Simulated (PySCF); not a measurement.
Gas-phase reaction: Ga(CH3)2NH2 + C2H6 → Ga(CH3)3.NH3 + CH2

Computed with PySCF and rigid-rotor harmonic-oscillator thermochemistry at 1 bar. † marks an energy on the PBE0/def2-TZVP geometry and frequencies; other levels use their own. Open shells (unrestricted): CH2 (multiplicity 3); the rest are closed-shell singlets. B3LYP is the form with VWN-RPA correlation. Ga: all electrons, no relativistic terms. Adducts (Ga(CH3)3.NH3) have no counterpoise correction, and HF, PBE, BLYP, B3LYP and PBE0 lack dispersion. Methyl groups turn as free rotors in Ga(CH3)2NH2. Ga(CH3)2NH2: computed as isolated molecules; such fragments, hydroxides, amides, oligomers or adducts are transient or little studied in the gas. The harmonic model lacks anharmonicity and excited electronic states, which grow with temperature; levels with a mode under 35 cm⁻¹ are left out. Internal rotation in C2H6 is treated as a harmonic vibration of one conformer, which makes the entropy rough. Soft modes under 120 cm⁻¹ make the harmonic entropy rough for Ga(CH3)3.NH3.

```json
[
 {"level": "B3LYP/def2-TZVP†", "ΔE electronic, kJ": "426", "ΔH°(298 K), kJ": "411", "ΔS°(298 K), J/K": "36", "ΔG°(1000 K), kJ": "359"},
 {"level": "M06-2X/def2-TZVP†", "ΔE electronic, kJ": "410", "ΔH°(298 K), kJ": "395", "ΔS°(298 K), J/K": "36", "ΔG°(1000 K), kJ": "343"},
 {"level": "PBE0/def2-SVP†", "ΔE electronic, kJ": "415", "ΔH°(298 K), kJ": "400", "ΔS°(298 K), J/K": "36", "ΔG°(1000 K), kJ": "348"},
 {"level": "PBE0/def2-TZVP", "ΔE electronic, kJ": "417", "ΔH°(298 K), kJ": "402", "ΔS°(298 K), J/K": "36", "ΔG°(1000 K), kJ": "350"},
 {"level": "LDA/def2-TZVP†", "ΔE electronic, kJ": "471", "ΔH°(298 K), kJ": "456", "ΔS°(298 K), J/K": "36", "ΔG°(1000 K), kJ": "405"},
 {"level": "ωB97X-V/def2-TZVP†", "ΔE electronic, kJ": "429", "ΔH°(298 K), kJ": "414", "ΔS°(298 K), J/K": "36", "ΔG°(1000 K), kJ": "362"}
]
```
ΔH° is lowest at M06-2X/def2-TZVP† and highest at LDA/def2-TZVP†. No reference value is set beside these.
